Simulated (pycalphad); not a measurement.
CALPHAD calculation (pycalphad, COST 507 light-alloy database (1999)), 1 atm. The data set is of 1999 and partly superseded. Phase fractions are per mole of atoms.

Give the equilibrium state of Al-67.35Ta (wt.%) at 527 °C.


```
T = 800.00 K, P = 101325 Pa, N = 1 mol of atoms
G = -58988 J/mol, H = -17005 J/mol, S = 52.48 J/(mol K)  (SER reference)
chemical potentials (J/mol): Al -30175, Ta -152676
phase             fraction      x(Al)      x(Ta)
AL3M_D022           0.9407     0.7500     0.2500
FCC_A1              0.0593     0.9997   0.000323
```

Give the equilibrium state of Al-67.35Ta (wt.%) at 827 °C.


```
T = 1100.00 K, P = 101325 Pa, N = 1 mol of atoms
G = -76416 J/mol, H = -6941 J/mol, S = 63.16 J/(mol K)  (SER reference)
chemical potentials (J/mol): Al -50196, Ta -161674
phase             fraction      x(Al)      x(Ta)
AL3M_D022           0.9407     0.7500     0.2500
LIQUID              0.0593     0.9994   0.000574
```

Database names, with the compositions (at.%) that they take in these runs: AL3M_D022: Al 75 Ta 25. FCC_A1 is fcc.
